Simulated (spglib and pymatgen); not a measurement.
Dy2Ge5Rh3 structure problem

```
Dy2Ge5Rh3
1.0
    5.70214    -6.00588     0.00000
    5.70214     6.00588     0.00000
   -2.83062     0.00000     5.14575
Dy Ge Rh
4 10 6
Direct
  0.86639   0.59305   0.73178
  0.13361   0.40695   0.26822
  0.40695   0.13361   0.76822
  0.59305   0.86639   0.23178
  0.50853   0.49147   0.75000
  0.49147   0.50853   0.25000
  0.21154   0.78846   0.75000
  0.78846   0.21154   0.25000
  0.07024   0.26316   0.66682
  0.92976   0.73684   0.33318
  0.73684   0.92976   0.83318
  0.26316   0.07024   0.16682
  0.77770   0.22230   0.75000
  0.22230   0.77770   0.25000
  0.25616   0.54080   0.88136
  0.74384   0.45920   0.11864
  0.45920   0.74384   0.61864
  0.54080   0.25616   0.38136
  0.00162   0.99838   0.75000
  0.99838   0.00162   0.25000
```

Question: Give the reciprocal lattice vectors (with 2π) and the volume of the Brillouin zone.

Answer: rows in 1/Å:
```
 0.5510  -0.5231   0.3031
 0.5510   0.5231   0.3031
 0.0000   0.0000   1.2210
```

Zone volume 0.7038 Å⁻³.

Question: Reduce the Γ-centred 6×6×9 Monkhorst–Pack mesh by symmetry and time reversal: how many points are left?

Answer: 97 of 324.

The structure is the DFT-relaxed one (GGA, GGA+U or r2SCAN) of Materials Project entry mp-866028. By spglib and pymatgen, symprec 0.01 Å.
